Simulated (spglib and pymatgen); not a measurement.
Space group P4/nmm, origin choice 1 (No. 129); a = b = 3.661 Å, c = 8.964 Å, α = β = γ = 90.00°

| atom | site | symmetry | x | y | z |
|---|---|---|---|---|---|
| Hf | 2c | 4mm | 0.0000 | 0.5000 | 0.2658 |
| Si | 2b | -4m2 | 0.5000 | 0.5000 | 0.5000 |
| Si | 2c | 4mm | 0.5000 | 0.0000 | 0.1702 |
| Cu | 2a | -4m2 | 0.0000 | 0.0000 | 0.0000 |

**Question.** List the strongest reflections for neutron radiation (λ = 1.5401 Å).

**Answer.** Simulated powder pattern, neutron, λ = 1.5401 Å (kinematic, ideal powder, no thermal factors, coherent scattering alone; the 30 strongest lines at most, above 1 %, up to 2θ = 90°):

```csv
2θ (°),d (Å),I/Imax (%),hkl
9.86,8.964,19,(001)
26.26,3.390,7.6,(101)
31.52,2.835,8.4,(102)
38.86,2.315,11,(103)
40.18,2.242,100,(112)
40.20,2.241,16,(004)
46.35,1.957,4.9,(113)
47.52,1.911,7.3,(104)
49.75,1.831,41,(200)
50.85,1.794,3.3,(201)
54.06,1.694,5.5,(114)
57.12,1.611,3.8,(211)
57.15,1.610,12,(105)
60.09,1.538,5.5,(212)
62.06,1.494,2.4,(006)
63.00,1.474,2.3,(115)
64.86,1.436,9.8,(213)
65.80,1.418,28,(204)
67.66,1.383,2.2,(106)
71.25,1.322,7.8,(214)
73.01,1.294,23,(220)
73.04,1.294,17,(116)
79.13,1.209,15,(215)
79.15,1.209,7.2,(107)
83.41,1.157,6.6,(206)
85.93,1.130,3.5,(303)
86.77,1.121,65,(312)
86.78,1.121,20,(224)
86.83,1.120,3.7,(008)
88.49,1.104,3.2,(216)
```

Coordinates from mp-20401 of the Materials Project (computed, not measured). (spglib and pymatgen; tolerance 0.01 Å.)
